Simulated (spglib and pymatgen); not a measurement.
**Y2Ge2O7: a form to analyse**

A powder of Y$_{2}$Ge$_{2}$O$_{7}$ is cubic.

Simulated powder pattern, Ag Kα, λ = 0.560885 Å (kinematic, ideal powder, no thermal factors, no anomalous dispersion; the 18 strongest lines at most, above 1 %, up to 2θ = 30°):

```csv
2θ (°),I/Imax (%)
11.24,100
12.99,27
14.16,4.6
16.89,2.0
18.40,57
21.62,50
22.59,11
26.14,8.6
28.54,21
29.29,16
```

Question: Assign Miller indices and find the cell.

Answer: With 1/d² = (h² + k² + l²)/a², the values of sin²θ stand in the ratios 12 : 16 : 19 : 27 : 32 : 44 : 48 : 64 : 76 : 80. Centring F, a = 9.920 Å, b = 9.920 Å, c = 9.920 Å, α = 90.00°, β = 90.00°, γ = 90.00°. Lines: 11.24° (222), 12.99° (400), 14.16° (331), 16.89° (511)+(333), 18.40° (440), 21.62° (622), 22.59° (444), 26.14° (800), 28.54° (662), 29.29° (840). The structure behind the pattern has space group Fd-3m, origin choice 1 (No. 227); the lines alone need not fix it.

The structure is the DFT-relaxed one (GGA, GGA+U or r2SCAN) of Materials Project entry mp-769396. Analysis: spglib and pymatgen, 0.01 Å.
